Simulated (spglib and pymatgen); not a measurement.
# TmGeAu in P6₃mc

Space group P6₃mc (No. 186); a = b = 4.399 Å, c = 7.199 Å, α = β = 90.00°, γ = 120.00°

```
atom  site  symmetry       x       y       z
----  ----  --------  ------  ------  ------
Tm      2a       3m.  0.0000  0.0000  0.4995
Ge      2b       3m.  0.6667  0.3333  0.2936
Au      2b       3m.  0.3333  0.6667  0.2049
```

All Au atoms are moved by 0.15 Å along [110], the rest is kept.

Question: What space group results, and how do the sites split?

Answer: Monoclinic, point group m (order 2, from 12), Pearson symbol mS12. (No energy is implied.) Sites in one of the equivalent settings:

Space group Cc (No. 9); a = 4.399 Å, b = 7.620 Å, c = 7.199 Å, α = β = γ = 90.00°

| atom | site | symmetry | x | y | z |
|---|---|---|---|---|---|
| Tm | 4a | 1 | 0.0000 | 0.0000 | 0.4995 |
| Ge | 4a | 1 | 0.0000 | 0.3333 | 0.2936 |
| Au | 4a | 1 | 0.0341 | 0.6667 | 0.2049 |

The structure is the DFT-relaxed one (GGA, GGA+U or r2SCAN) of Materials Project entry mp-1072888. Worked out with spglib and pymatgen to 0.01 Å.
